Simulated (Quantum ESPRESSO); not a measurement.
Input and output of a self-consistent single point for MgO (I4mm, 2 atoms in the cell) (Quantum ESPRESSO).

Level of theory: PBE, GBRV 1.5 ultrasoft (PBE) pseudopotentials (plane waves; Quantum ESPRESSO 7.5).

```xyz
2
Lattice="0.0000 2.0987 2.0987 2.0987 0.0000 2.0987 2.0987 2.0987 0.0000" Properties=species:S:1:pos:R:3 pbc="T T T"
Mg     0.0000     0.0000     0.0500
O      2.0987     2.0987     2.0987
```

Reference input (self-consistent single point, DFT, PBE, plane waves, GBRV 1.5 ultrasoft (PBE) pseudopotentials): ecutwfc = 40 Ry; ecutrho = 200 Ry; occupations = smearing; smearing = fermi-dirac; degauss = 0.00147 Ry; potentials = {Mg: mg_pbe_v1.4.uspp.F.UPF, O: o_pbe_v1.2.uspp.F.UPF}; K_POINTS = automatic 8 8 8 0 0 0; conv_thr = 1e-10 Ry. This run's input differs from it in these lines:

```diff
@@ -12,4 +12,4 @@
  ntyp = 2,
- ecutwfc = 40,
- ecutrho = 200,
+ ecutwfc = 44,
+ ecutrho = 220,
  occupations = 'smearing',
```

The program printed (abridged):

```
     Self-consistent Calculation

     iteration #  1     ecut=    44.00 Ry     beta= 0.70

     total energy              =    -157.71292859 Ry
     estimated scf accuracy    <       0.37782496 Ry

     iteration #  2     ecut=    44.00 Ry     beta= 0.70

     total energy              =    -157.80857504 Ry
     estimated scf accuracy    <       0.32309799 Ry

     iteration #  3     ecut=    44.00 Ry     beta= 0.70

     total energy              =    -157.87155034 Ry
     estimated scf accuracy    <       0.00215213 Ry

   [... 4 blocks of this kind left out ...]

     iteration #  8     ecut=    44.00 Ry     beta= 0.70

     total energy              =    -157.87180514 Ry
     estimated scf accuracy    <          1.5E-10 Ry

     iteration #  9     ecut=    44.00 Ry     beta= 0.70
     End of self-consistent calculation

     the Fermi energy is    10.1242 ev

!    total energy              =    -157.87180514 Ry
     estimated scf accuracy    <          9.4E-13 Ry
     smearing contrib. (-TS)   =       0.00000000 Ry
     internal energy E=F+TS    =    -157.87180514 Ry

     convergence has been achieved in   9 iterations

     Forces acting on atoms (cartesian axes, Ry/au):

     atom    1 type  1   force =     0.00000000    0.00000000   -0.01144957
     atom    2 type  2   force =     0.00000000    0.00000000    0.01144957

     Total force =     0.016192     Total SCF correction =     0.000001

          total   stress  (Ry/bohr**3)                   (kbar)     P=       68.42
   0.00044378   0.00000000  -0.00000000           65.28        0.00       -0.00
   0.00000000   0.00044378  -0.00000000            0.00       65.28       -0.00
  -0.00000000  -0.00000000   0.00050776           -0.00       -0.00       74.69

   JOB DONE.
```

The run converged in 9 iterations. Against the reference run the free energy stays essentially unchanged (within 1 meV/atom), the pressure goes from 7.00 to 6.84 GPa, the largest force stays at 0.294 eV/Å and the gap on the mesh stays at 4.870 eV.

The starting cell has typed, rounded lattice constants, without a prior relaxation at this level. Its lattice was rescaled by up to half a per cent. One atom was moved a little off its site on purpose.
